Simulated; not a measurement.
Job for the program: R-CCSD(T)/cc-pVTZ on C2H6GeO (SMILES C=[CH][GeH2][OH]), a point of a torsion scan. The run froze 17 orbitals, filled d shells among them.

Input for the program:
```yaml
crystal:
  periodic: [false, false, false]
  atoms:
    - {symbol: C, position_ang: [1.83388416, -0.02433287, 0.08901703]}
    - {symbol: C, position_ang: [0.63352860, 0.02457070, -0.46401988]}
    - {symbol: Ge, position_ang: [-1.02676860, 0.37407015, 0.49196856]}
    - {symbol: O, position_ang: [-2.15982684, -0.76982237, -0.19527008]}
    - {symbol: H, position_ang: [1.97832525, 0.15411600, 1.14304744]}
    - {symbol: H, position_ang: [2.72500852, -0.24101306, -0.48157159]}
    - {symbol: H, position_ang: [0.52802465, -0.16525133, -1.52536269]}
    - {symbol: H, position_ang: [-1.60560384, 1.75314538, 0.26472834]}
    - {symbol: H, position_ang: [-0.92662402, 0.13130920, 1.98236379]}
    - {symbol: H, position_ang: [-2.86585497, -1.09209828, 0.35858843]}
basis:
  gaussian:
    orbitals: cc-pVTZ
magnetization: {spin_polarized: false}
correlation: {method: ccsd_t, electrons: outside_noble_gas}
scf: {lower_state_search: off}
```

Program output:

```
WARN dft: RAYON_NUM_THREADS=1 ignored (pool sized by the plan → 1); use --threads N
Functional definition: HF
these checks for a lower state are left out or cut short: stability, starts, cluster_reference, orbital_swaps, neighbouring_geometries, increment
integrals: 1.03 GiB planned
1268 factors; integrals over basis functions are off by at most 1.2e-3 eV
mean field: 0.71 GiB planned
mean field evaluation 1: about -60665.1683 eV, gradient 4.3e1 eV
mean field evaluation 2: about -60665.3044 eV, gradient 4.3e1 eV
mean field evaluation 4: about -60669.1325 eV, gradient 3.9e0 eV
mean field evaluation 8: about -60669.1823 eV, gradient 1.5e-1 eV
mean field -60669.18244776 eV, -2229.5513319063 hartree, gradient 2.2e-6 eV, S^2 0.000000; 0 other end points of the search recorded, 0 dependent functions left out
17 core orbitals not correlated
reference -60669.18244776 eV, -2229.5513319063 hartree; 12, 12 occupied and 188, 188 virtual orbitals, 1268 factors
second order -18.71665608 eV of doubles, -0.00000000 eV of singles
coupled cluster: 1.35 GiB planned
cycle   1  -19.09171846 eV  change   -3.8e-1 eV  update   9.3e-2
cycle   2  -19.58046924 eV  change   -4.9e-1 eV  update   2.9e-2
cycle   3  -19.68484125 eV  change   -1.0e-1 eV  update   1.4e-2
cycle   4  -19.67709482 eV  change    7.7e-3 eV  update   3.7e-3
cycle   5  -19.67757060 eV  change   -4.8e-4 eV  update   1.6e-3
cycle   6  -19.67827591 eV  change   -7.1e-4 eV  update   4.0e-4
cycle   7  -19.67817838 eV  change    9.8e-5 eV  update   1.6e-4
cycle   8  -19.67814235 eV  change    3.6e-5 eV  update   4.8e-5
cycle   9  -19.67815935 eV  change   -1.7e-5 eV  update   1.9e-5
perturbative correction -0.77979119 eV, -0.0286567976 hartree
Total energy: -60689.64039829 eV, -2230.3031477215 hartree
Checks for a lower state left out: stability, starts, cluster_reference, orbital_swaps, neighbouring_geometries, increment
```

The run converged.

Cost: very roughly 2.2 core-minutes.
